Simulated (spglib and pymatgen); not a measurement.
## YB4Rh structure problem

Data:

```xyz
24
Lattice="5.9563 0.0000 0.0000 0.0000 11.5497 0.0000 0.0000 0.0000 3.5605" Properties=species:S:1:pos:R:3 pbc="T T T"
Y      5.1744     1.7201     0.0000
Y      0.7818     9.8296     0.0000
Y      2.1963     4.0548     0.0000
Y      3.7600     7.4950     0.0000
B      1.7245     7.9303     1.7803
B      4.2318     3.6194     1.7803
B      4.7027     9.3943     1.7803
B      1.2536     2.1554     1.7803
B      2.1630     6.1306     1.7803
B      3.7933     5.4191     1.7803
B      5.1412    11.1940     1.7803
B      0.8151     0.3557     1.7803
B      3.1103     2.2196     1.7803
B      2.8460     9.3301     1.7803
B      0.1322     3.5552     1.7803
B      5.8241     7.9945     1.7803
B      3.6445     0.5401     1.7803
B      2.3117    11.0096     1.7803
B      0.6664     5.2348     1.7803
B      5.2899     6.3149     1.7803
Rh     2.1310     1.0905     0.0000
Rh     3.8252    10.4592     0.0000
Rh     5.1092     4.6843     0.0000
Rh     0.8471     6.8654     0.0000
```

Find the space group, the conventional cell and the occupied Wyckoff positions.

Orthorhombic, point group mmm, Pearson symbol oP24; the primitive cell holds 24 atoms. Sites, in one of the equivalent choices of origin:

Space group Pbam (No. 55); a = 5.956 Å, b = 11.550 Å, c = 3.561 Å, α = β = γ = 90.00°

| atom | site | symmetry | x | y | z |
|---|---|---|---|---|---|
| Y | 4g | ..m | 0.3687 | 0.3511 | 0.0000 |
| B | 4h | ..m | 0.2105 | 0.1866 | 0.5000 |
| B | 4h | ..m | 0.1369 | 0.0308 | 0.5000 |
| B | 4h | ..m | 0.0222 | 0.3078 | 0.5000 |
| B | 4h | ..m | 0.1119 | 0.4532 | 0.5000 |
| Rh | 4g | ..m | 0.3578 | 0.0944 | 0.0000 |

Structure: Materials Project mp-13341, relaxed with DFT. Worked out with spglib and pymatgen to 0.01 Å.
